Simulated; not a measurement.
## Lattice dynamics of (NaBr)2(CaSe)1 [001] superlattice, started as rocksalt type

Aim: the vibrations of (NaBr)2(CaSe)1 [001] superlattice, started as rocksalt type, their spectra, and whether the structure is stable.

Main program and level: unnamed code; DFT PBEsol, scalar-relativistic, plane waves, PAW.

Report form: the programs' logs are mostly left out.

The structure was built from a prototype and need not be the compound's stable phase.

### 1. The starting structure

The structure is tetragonal, space group I4/mmm (No. 139). Conventional cell: a = 4.210 Å, b = 4.210 Å, c = 17.860 Å, α = 90.00°, β = 90.00°, γ = 90.00°. Nearest to Br lie 5 Na at 2.98 Å and 1 Ca at 2.98 Å. Ca has 2 Br at 2.98 Å and 4 Se at 2.98 Å nearest. Nearest to Na lie 1 Se at 2.98 Å and 5 Br at 2.98 Å. Se has 2 Na at 2.98 Å and 4 Ca at 2.98 Å nearest. Farther neighbours and most contacts between anions are not listed.

### 2. Bringing the structure to rest

Harmonic phonons are second derivatives at a point where the forces vanish, and they are wanted at zero stress, so atoms and cell are relaxed first.

input.yaml

```yaml
crystal:
  lattice:
    - [2.97667, 2.97667, 0.0]
    - [-2.97667, 2.97667, 0.0]
    - [2.97667, 0.0, 8.93]
  atoms:
    - { symbol: Br, position: [0.5, 0.5, 0.0] }
    - { symbol: Br, position: [0.833333, 0.166667, 0.333333] }
    - { symbol: Ca, position: [0.666667, 0.333333, 0.666667] }
    - { symbol: Na, position: [0.0, 0.0, 0.0] }
    - { symbol: Na, position: [0.333333, 0.666667, 0.333333] }
    - { symbol: Se, position: [0.166667, 0.833333, 0.666667] }
kpoints:
  mp_grid: { grid: [6, 6, 6] }
hamiltonian:
  xc: pbesol
scf:
  occupations: { method: gaussian, width: 0.02 }
output:
  forces: true
  stress: true
  eigenvalues: true
relax:
  adjacent_minimum: "off"
  f_tol: 0.005
  max_steps: 80
  cell: { stress_tol: 0.05 }
```

Launch:

```
dft run input.yaml --threads 8 --pin off --max-ram 14336MiB --backend cpu --events-out ev --progress --plain --runs-dir out
```

Wall time 6.2 s (8 threads of AMD EPYC 7R13 (Zen 3), shared host); peak memory 0.74 GiB.

Relaxation path:

| step | energy less that of the first step (eV) | largest force component (eV/Å) | pressure (GPa) | volume (Å³) |
| --- | --- | --- | --- | --- |
| 1 | 0.0000 | 0.1621 | -0.93 | 158.25 |
| 2 | -0.0305 | 0.0572 | -0.10 | 153.67 |
| 3 | -0.0318 | 0.0042 | 0.06 | 153.15 |
| 4 | -0.0319 | 0.0013 | 0.02 | 153.41 |
| 5 | -0.0319 | 0.0008 | 0.00 | 153.51 |
| 6* | -0.0317 | 0.0008 | 0.00 | 153.51 |

Relaxation steps marked * repeat the geometry before them on a plane-wave basis chosen anew for their cell, so energy and pressure can jump there.

The run keeps the 16 symmetry operations that it works with, so distortions that break them were not tested.

| conventional cell, symmetrised | before | after | change |
| --- | --- | --- | --- |
| a (Å) | 4.210 | 4.150 | -1.4 % |
| b (Å) | 4.210 | 4.150 | -1.4 % |
| c (Å) | 17.860 | 17.830 | -0.2 % |
| volume (Å³/atom) | 26.37 | 25.59 | -3.0 % |

The atoms that moved most (Å, as changes of fractional coordinates times the final cell):

| atom | dx | dy | dz | length |
| --- | --- | --- | --- | --- |
| Na5 | 0.000 | 0.000 | 0.072 | 0.072 |
| Na4 | 0.000 | 0.000 | -0.072 | 0.072 |
| Br1 | 0.000 | 0.000 | 0.026 | 0.026 |
| Br2 | 0.000 | 0.000 | -0.026 | 0.026 |

Final coordinates:

```xyz
6
Lattice="2.9343 2.9343 0.0000 -2.9343 2.9343 0.0000 2.9343 0.0000 8.9148" Properties=species:S:1:pos:R:3 pbc="T T T"
Br    0.0000    2.9343    0.0262
Br    2.9343    2.9343    2.9454
Ca    2.9343    2.9343    5.9432
Na    0.0000    0.0000   -0.0725
Na    0.0000    2.9343    3.0440
Se    0.0000    2.9343    5.9432
```

This step gave:

```yaml
pressure: -2.29e-4 GPa
gap_on_the_k_mesh: 2.737 eV
volume_per_atom: 25.59 Å³
direct_gap_on_mesh: 2.737 eV
```

In this step the volume went from 26.37 to 25.59 Å³/atom.

### 3. Relaxing to small forces for the phonons

Phonons need a cell at rest on their own settings, so the relaxation is repeated with tight tolerances on forces and stress on the k mesh and occupations of the first response run.

input.yaml

```yaml
crystal:
  lattice:
    - [2.9342875204, 2.9342875204, 0.0]
    - [-2.9342875204, 2.9342875204, 0.0]
    - [2.9342875204, 0.0, 8.9147535802]
  atoms:
    - { symbol: Br, position: [0.4985300485, 0.5014699515, 0.0029399031] }
    - { symbol: Br, position: [0.8348032849, 0.1651967151, 0.3303934303] }
    - { symbol: Ca, position: [0.6666666667, 0.3333333333, 0.6666666667] }
    - { symbol: Na, position: [0.0040642136, -0.0040642136, -0.0081284273] }
    - { symbol: Na, position: [0.3292691197, 0.6707308803, 0.3414617606] }
    - { symbol: Se, position: [0.1666666667, 0.8333333333, 0.6666666667] }
kpoints:
  mp_grid: { grid: [8, 8, 8] }
hamiltonian:
  xc: pbesol
scf:
  occupations: { method: fixed }
output:
  forces: true
  stress: true
  eigenvalues: true
  write_density: true
  write_potential: true
  elf: true
  volumetric_format: npy
relax:
  adjacent_minimum: "off"
  f_tol: 0.001
  max_steps: 60
  cell: { stress_tol: 0.01 }
```

The job ended after 5.8 s (8 threads; peak memory 0.83 GiB; 42 s of CPU time).

Little changed from the start: no atom moved by 0.005 Å and no cell edge by 0.1 %.

This step gave:

```yaml
pressure: -1.49e-4 GPa
volume_per_atom: 25.58 Å³
```

Electrostatic potential energy in the ac plane of the conventional cell at fractional y = 0.000, with atoms of Br and Ca and Na and Se within 0.2 Å of it. With pseudopotentials it is smooth inside the atoms' cores, unlike the true potential.

Ten even steps from '_' (-63 eV) to '@' (9 eV), each cell a mean:
```
::--**%%@@@@@@@@@@@@%%##++::
%%%%@@@@@@@@@@@@@@@@@@@@@@%%
##%%@@@@@@@@@@@@@@@@@@@@%%%%
__..==%%@@@@@@@@@@@@@@##::__
__::++%%@@@@@@@@@@@@@@##--..
%%@@@@@@@@@@@@@@@@@@@@@@@@@@
@@@@@@@@@@@@@@@@@@@@@@@@@@@@
::==##@@@@@@@@@@@@@@@@%%**--
::==##@@@@@@@@@@@@@@@@%%**--
@@@@@@@@@@@@@@@@@@@@@@@@@@@@
%%%%@@@@@@@@@@@@@@@@@@@@%%%%
%%####%%@@@@@@@@@@@@@@####%%
######%%@@@@@@@@@@@@@@%%####
%%@@@@@@@@@@@@@@@@@@@@@@@@@@
%%@@@@@@@@@@@@@@@@@@@@@@@@%%
..--##@@@@@@@@@@@@@@@@%%++..
==**%%@@@@@@@@@@@@@@@@@@##++
@@@@@@@@@@@@@@@@@@@@@@@@@@@@
##%%@@@@@@@@@@@@@@@@@@@@%%##
____==%%@@@@@@@@@@@@@@**::__
..::++%%@@@@@@@@@@@@@@##==..
%%@@@@@@@@@@@@@@@@@@@@@@@@@@
##%%%%@@@@@@@@@@@@@@@@@@%%##
..::++%%@@@@@@@@@@@@%%##==..
```
Columns run along a (4.1 Å; values clipped at the 3rd and 97th percentile), rows up along c (17.8 Å), edges of the conventional cell, whose origin can differ from the input's. Atoms in or near the plane, at fractional coordinates: Br at (0.00, 0.17), Br at (0.00, 0.83), Ca at (0.00, 0.00), Na at (0.00, 0.66), Na at (0.00, 0.34), Se at (0.00, 0.50).

Valence density in the ac plane of the conventional cell at fractional y = 0.000, with atoms of Br and Ca and Na and Se within 0.2 Å of it. It is the smooth field of the valence electrons, not physical close to the nuclei.

Ten steps, logarithmic in the rise over the least value, from '0' (0 e/Å³) to '9' (21 e/Å³), each cell a mean:
```
65410000000246
11000000000011
22110000000122
23321000012333
33321000001333
22100000000112
00000000000000
86300000000157
86300000000157
10000000000001
32110000001122
98421000012369
87421000011358
21100000000112
21000000000001
97300000000158
75200000000146
00000000000000
22210000000122
23321000012333
33321000001333
21100000000112
22100000000012
76420000001356
```
Columns run along a (4.1 Å), rows up along c (17.8 Å), edges of the conventional cell, whose origin can differ from the input's. Atoms in or near the plane, at fractional coordinates: Br at (0.00, 0.17), Br at (0.00, 0.83), Ca at (0.00, 0.00), Na at (0.00, 0.66), Na at (0.00, 0.34), Se at (0.00, 0.50).

ELF in the ac plane of the conventional cell at fractional y = 0.000, with atoms of Br and Ca and Na and Se within 0.2 Å of it. It is the smooth field of the valence electrons, not physical close to the nuclei.

Ten even steps from '0' (0.01) to '9' (0.86), each cell a mean:
```
99730000001589
32100000000012
98864100025789
25998410269973
46998410269985
88763100024688
11000000000001
56400000000255
55300000000255
22110000001122
98876310147889
46898521378975
57898511368986
88764200135788
21100000000012
46510000000265
55300000000145
22110000000112
99875200036899
14998510279972
47997400268985
77652000013577
43100000000024
99840001001699
```
Columns run along a (4.1 Å), rows up along c (17.8 Å), edges of the conventional cell, whose origin can differ from the input's. Atoms in or near the plane, at fractional coordinates: Br at (0.00, 0.17), Br at (0.00, 0.83), Ca at (0.00, 0.00), Na at (0.00, 0.66), Na at (0.00, 0.34), Se at (0.00, 0.50).

The largest force component left is 0.23 meV/Å and the pressure is 0.000 GPa, within the tolerances set. The cell now holds 25.58 Å³/atom.

### 4. Modes at Γ

The zone centre is the only wavevector solved here; it holds the modes that light can see, as far as symmetry allows. The response to a homogeneous field gives the Born charges and the dielectric tensor, and its change with displacement the Raman tensors.

input.yaml

```yaml
crystal:
  lattice:
    - [2.9340143381, 2.9340143381, 0.0]
    - [-2.9340143381, 2.9340143381, 0.0]
    - [2.9340143381, 0.0, 8.915803368]
  atoms:
    - { symbol: Br, position: [0.498526588, 0.501473412, 0.0029468241] }
    - { symbol: Br, position: [0.8348067454, 0.1651932546, 0.3303865093] }
    - { symbol: Ca, position: [0.6666666667, 0.3333333333, 0.6666666667] }
    - { symbol: Na, position: [0.004051942, -0.004051942, -0.008103884] }
    - { symbol: Na, position: [0.3292813913, 0.6707186087, 0.3414372173] }
    - { symbol: Se, position: [0.1666666667, 0.8333333333, 0.6666666667] }
kpoints:
  mp_grid: { grid: [8, 8, 8] }
hamiltonian:
  xc: pbesol
scf:
  occupations: { method: fixed }
output:
  eigenvalues: true
phonons:
  method: dfpt
  dielectric: true
  rigid_motions: translations
  raman: true
```

Run time: 13 min. Hardware: 8 threads; peak memory 5.8 GiB.

This step gave:

| Quantity | Value |
| --- | --- |
| sum-rule residual before enforcement | 6.13e-5 eV/Å² |
| miss of the charge sum rule | 0.01231 e |
| estimated error of the dielectric tensor | 0.01511 |
| estimated error of the Born charges | 0.02011 e |
| point group | 4/mmm |
| highest optical mode at the zone centre (no LO-TO term) | 177.3 cm⁻¹ |
| lowest optical zone-centre mode | 50.97 cm⁻¹ |
| mean high-frequency dielectric constant | 3.862 |
| largest Born charge (third of the trace) | 2.324 e |
| mean static dielectric constant | 8.348 |
| top of the zone-centre spectrum with the field | 241.7 cm⁻¹ |

Without the LO-TO term. Patterns of degenerate modes are one choice out of their space. The modes at Γ (shares of kinetic energy by element, %):

| mode | frequency (cm⁻¹) | symmetry | Br % | Ca % | Na % | Se % |
| --- | --- | --- | --- | --- | --- | --- |
| 1 | 0.0 | acoustic | 49 | 12 | 14 | 24 |
| 2 | 0.0 | acoustic | 49 | 12 | 14 | 24 |
| 3 | 0.0 | acoustic | 49 | 12 | 14 | 24 |
| 4 | 51.0 | Eg | 78 | 0 | 22 | 0 |
| 5 | 51.0 | Eg | 78 | 0 | 22 | 0 |
| 6 | 59.7 | Eu | 29 | 20 | 7 | 43 |
| 7 | 59.7 | Eu | 29 | 20 | 7 | 43 |
| 8 | 107.3 | A2u | 48 | 2 | 12 | 38 |
| 9 | 108.8 | A1g | 99 | 0 | 1 | 0 |
| 10 | 151.3 | Eu | 22 | 0 | 78 | 0 |
| 11 | 151.3 | Eu | 22 | 0 | 78 | 0 |
| 12 | 153.8 | Eg | 22 | 0 | 78 | 0 |
| 13 | 153.8 | Eg | 22 | 0 | 78 | 0 |
| 14 | 157.3 | A2u | 2 | 42 | 20 | 35 |
| 15 | 162.2 | A1g | 1 | 0 | 99 | 0 |
| 16 | 165.5 | A2u | 0 | 43 | 53 | 3 |
| 17 | 177.3 | Eu | 0 | 67 | 1 | 32 |
| 18 | 177.3 | Eu | 0 | 67 | 1 | 32 |

Displacements in mode 4 (51.0 cm⁻¹), the largest set to 1:
```
Br1  0.00 -1.00  0.00
Br2  0.00  1.00  0.00
Ca3  0.00  0.00  0.00
Na4  0.00 -0.98  0.00
Na5  0.00  0.98  0.00
Se6  0.00  0.00  0.00
```

Displacements in mode 11 (151.3 cm⁻¹), the largest set to 1:
```
Br1  0.00 -0.28  0.00
Br2  0.00 -0.28  0.00
Ca3  0.00  0.08  0.00
Na4  0.00  1.00  0.00
Na5  0.00  1.00  0.00
Se6  0.00 -0.05  0.00
```

Optical modes at the zone centre, without and with the macroscopic field of the longitudinal modes; each column is sorted by frequency, so a row need not hold one and the same mode. Modes with and without the field, by row:

| rank among optical modes | no field (cm⁻¹) | q along (1, 0, 0) (cm⁻¹) | q along (0, 0, 1) (cm⁻¹) |
| --- | --- | --- | --- |
| 1 | 51 | 51 | 51 |
| 2 | 51 | 51 | 51 |
| 3 | 59.7 | 59.7 | 59.7 |
| 4 | 59.7 | 59.7 | 59.7 |
| 5 | 107.3 | 107.3 | 108.8 |
| 6 | 108.8 | 108.8 | 115.2 |
| 7 | 151.3 | 151.3 | 151.3 |
| 8 | 151.3 | 153.8 | 151.3 |
| 9 | 153.8 | 153.8 | 153.8 |
| 10 | 153.8 | 157.3 | 153.8 |
| 11 | 157.3 | 161.4 | 162.2 |
| 12 | 162.2 | 162.2 | 165.3 |
| 13 | 165.5 | 165.5 | 177.3 |
| 14 | 177.3 | 177.3 | 177.3 |
| 15 | 177.3 | 241.7 | 220.8 |

Born charge (rows field, columns displacement) (e), principal values of the symmetric part by kind of site:

| atom | atoms with these values | low | middle | high | mean |
| --- | --- | --- | --- | --- | --- |
| Br1 | 2 | -1.46 | -1.09 | -1.09 | -1.21 |
| Ca3 | 1 | 1.88 | 2.55 | 2.55 | 2.32 |
| Na4 | 2 | 1.09 | 1.09 | 1.19 | 1.12 |
| Se6 | 1 | -2.54 | -2.54 | -1.33 | -2.14 |

In full for Na4:

```
1.09 0.00 0.00
0.00 1.09 0.00
0.00 0.00 1.19
```

High-frequency dielectric tensor:

```
4.00 0.00 0.00
0.00 4.00 0.00
0.00 0.00 3.58
```

Static dielectric tensor (ions relaxed, fixed cell):

```
8.47 0.00 0.00
0.00 8.47 0.00
0.00 0.00 8.11
```

Transverse modes. Lines of the infrared spectrum (strongest = 100):

| position (cm⁻¹) | relative intensity |
| --- | --- |
| 51 | 0.0 |
| 60 | 0.0 |
| 107 | 13 |
| 109 | 0.0 |
| 151 | 78 |
| 154 | 0.0 |
| 157 | 53 |
| 162 | 0.0 |
| 166 | 1.2 |
| 177 | 100 |

Activity x (w_L - w)^4 (n + 1)/w, 532 nm, 300 K; modes without the macroscopic field alone. Raman lines, with heights relative to the strongest:

| position (cm⁻¹) | relative intensity |
| --- | --- |
| 51 | 8.9 |
| 60 | 0.0 |
| 107 | 0.0 |
| 109 | 17 |
| 151 | 0.0 |
| 154 | 3.3 |
| 157 | 0.0 |
| 162 | 100 |
| 166 | 0.0 |
| 177 | 0.0 |

Before it was imposed, the acoustic sum rule was missed by 6.1e-5 eV/Å² and the charge sum rule by 0.012 e. Small misses are needed for a sound result but don't prove that mesh and cutoff are converged. The lowest optical mode is real, 51.0 cm⁻¹.

### 5. Isotope substitution, element Br, natural mass 79.904 amu

An isotope changes the mass and not the force constants, so no new electronic calculation is needed; the shifts show which modes move this element.

The same force constants with the mass of Br changed from 79.904 to 80.916 u (phonopy, no LO-TO term). Both lists are sorted by frequency; levels can cross, so a row need not hold one and the same mode. Modes under 3 cm⁻¹ are left out. Isotope shifts, by row:

| q | rank | natural mass (cm⁻¹) | changed mass (cm⁻¹) |
| --- | --- | --- | --- |
| 0 0 0 | 4 | 50.97 | 50.72 |
| 0 0 0 | 5 | 50.97 | 50.72 |
| 0 0 0 | 6 | 59.72 | 59.61 |
| 0 0 0 | 7 | 59.72 | 59.61 |
| 0 0 0 | 8 | 107.3 | 107 |
| 0 0 0 | 9 | 108.8 | 108.1 |
| 0 0 0 | 10 | 151.3 | 151.1 |
| 0 0 0 | 11 | 151.3 | 151.1 |
| 0 0 0 | 12 | 153.8 | 153.6 |
| 0 0 0 | 13 | 153.8 | 153.6 |
| 0 0 0 | 14 | 157.3 | 157.3 |
| 0 0 0 | 15 | 162.2 | 162.2 |
| 0 0 0 | 16 | 165.5 | 165.5 |
| 0 0 0 | 17 | 177.3 | 177.3 |
| 0 0 0 | 18 | 177.3 | 177.3 |

A mode of this element alone would shift by -0.63 %. The highest zone-centre frequency without the field goes from 177.3 to 177.3 cm⁻¹ (+0.0 %). The product of the frequency ratios over all optical modes at Γ is 0.972; the product rule, (m/m′)^(3k/2) (M′/M)^(3/2) with k = 2 such atoms and M the mass of the cell, gives 0.972.

### 6. Another isotope, element Ca, natural mass 40.078 amu

The same for Ca, from 40.08 to 47.95 u.

The same force constants with the mass of Ca changed from 40.078 to 47.953 u (phonopy, no LO-TO term). Both lists are sorted by frequency; levels can cross, so a row need not hold one and the same mode. Modes under 3 cm⁻¹ are left out. Isotope shifts, by row:

| q | rank | natural mass (cm⁻¹) | changed mass (cm⁻¹) |
| --- | --- | --- | --- |
| 0 0 0 | 4 | 50.97 | 50.97 |
| 0 0 0 | 5 | 50.97 | 50.97 |
| 0 0 0 | 6 | 59.72 | 58.57 |
| 0 0 0 | 7 | 59.72 | 58.57 |
| 0 0 0 | 8 | 107.3 | 107 |
| 0 0 0 | 9 | 108.8 | 108.8 |
| 0 0 0 | 10 | 151.3 | 148.5 |
| 0 0 0 | 11 | 151.3 | 151.2 |
| 0 0 0 | 12 | 153.8 | 151.2 |
| 0 0 0 | 13 | 153.8 | 153.8 |
| 0 0 0 | 14 | 157.3 | 153.8 |
| 0 0 0 | 15 | 162.2 | 162.2 |
| 0 0 0 | 16 | 165.5 | 162.6 |
| 0 0 0 | 17 | 177.3 | 167.4 |
| 0 0 0 | 18 | 177.3 | 167.4 |

A mode of this element alone would shift by -8.58 %. The highest zone-centre frequency without the field goes from 177.3 to 167.4 cm⁻¹ (-5.6 %). The product of the frequency ratios over all optical modes at Γ is 0.792; the product rule, (m/m′)^(3k/2) (M′/M)^(3/2) with k = 1 such atoms and M the mass of the cell, gives 0.792.

### 7. Another isotope, element Se, natural mass 78.971 amu

The same for Se, from 78.97 to 81.92 u.

A mode of this element alone would shift by -1.81 %. The highest zone-centre frequency without the field goes from 177.3 to 176.3 cm⁻¹ (-0.6 %). The product of the frequency ratios over all optical modes at Γ is 0.959; the product rule, (m/m′)^(3k/2) (M′/M)^(3/2) with k = 1 such atoms and M the mass of the cell, gives 0.959.

### 8. Outcome

```
space group after relaxation (within 0.01 Å)            : I4/mmm
volume per atom                                         : 25.6 Å³
gap on the k-mesh                                       : 2.74 eV
highest optical mode at the zone centre (no LO-TO term) : 177 cm⁻¹
top of the zone-centre spectrum with the field          : 242 cm⁻¹
lowest optical zone-centre mode                         : 51.0 cm⁻¹
mean high-frequency dielectric constant                 : 3.86
mean static dielectric constant                         : 8.35
largest Born charge (third of the trace)                : 2.32 e
imaginary modes at Γ (the only wavevector solved)       : none
```

In words: The structure is stable against zone-centre distortions, since no mode there is imaginary; other wavevectors were not solved, so zone-boundary instabilities are untested. Without the field, the optical modes at Γ span 51 to 177 cm⁻¹. No dispersion was computed. The highest mode in this list at Γ, 177.3 cm⁻¹, has its largest share on Ca (67 % of the kinetic energy). With the macroscopic field of the longitudinal modes the top of the zone-centre spectrum lies at 242 cm⁻¹, against 177 cm⁻¹ without it. Lattice motion raises the mean dielectric constant from 3.862 to 8.348. The strongest infrared line is at 177 cm⁻¹. Averaged over orientations, the strongest Raman line at 532 nm and 300 K is at 162 cm⁻¹. The starting cell was built on a prototype and not taken from a measurement, so the phase need not exist. These are harmonic frequencies at zero temperature: anharmonic shifts, linewidths and thermal expansion are left out.

[Logs are printed without paths, hosts, clocks, repeated set-up lines and the standing remarks that a program may print on its own settings, such as how far it seeks lower states.]

[Hosts, paths, dates, database ids (printed as entryN), source tags and the programs' standing remarks are cut or masked in the printed files.]
